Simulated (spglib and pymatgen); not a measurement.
Simulated powder pattern, Cu Kα1, λ = 1.54056 Å (kinematic, ideal powder, no thermal factors, no anomalous dispersion; the 14 strongest lines at most, above 1 %, up to 2θ = 90°):

```tsv
2θ (°)	I/Imax (%)
19.97	30
34.67	50
34.88	100
36.31	85
36.37	39
41.38	27
47.73	17
51.13	39
51.33	28
62.54	23
63.21	16
63.43	26
63.56	15
73.65	21
```

Problem. Pick the candidate that matches the pattern.
A) La4Ni3O10, I4/mmm (No. 139), a = b = 3.8730 Å, c = 28.0059 Å, α = β = γ = 90.00°
B) Ta2NiO6, P4₂/mnm (No. 136), a = b = 4.7301 Å, c = 9.0947 Å, α = β = γ = 90.00°
C) Ca(NiO2)2, Pnma (No. 62), a = 8.8864 Å, b = 2.9680 Å, c = 10.3395 Å, α = β = γ = 90.00°
D) ErNiO3, Pnma (No. 62), a = 5.4954 Å, b = 7.3320 Å, c = 5.1071 Å, α = β = γ = 90.00°

Solution. C, Ca(NiO2)2, Pnma (No. 62), a = 8.8864 Å, b = 2.9680 Å, c = 10.3395 Å, α = β = γ = 90.00°

Other candidates: Ta2NiO6, DFT-relaxed, Materials Project mp-32308; La4Ni3O10, DFT-relaxed, Materials Project mp-19298; ErNiO3, DFT-relaxed, Materials Project mp-18983.

Structure: Materials Project mp-1372361, relaxed with DFT. Analysis: spglib and pymatgen, 0.01 Å.
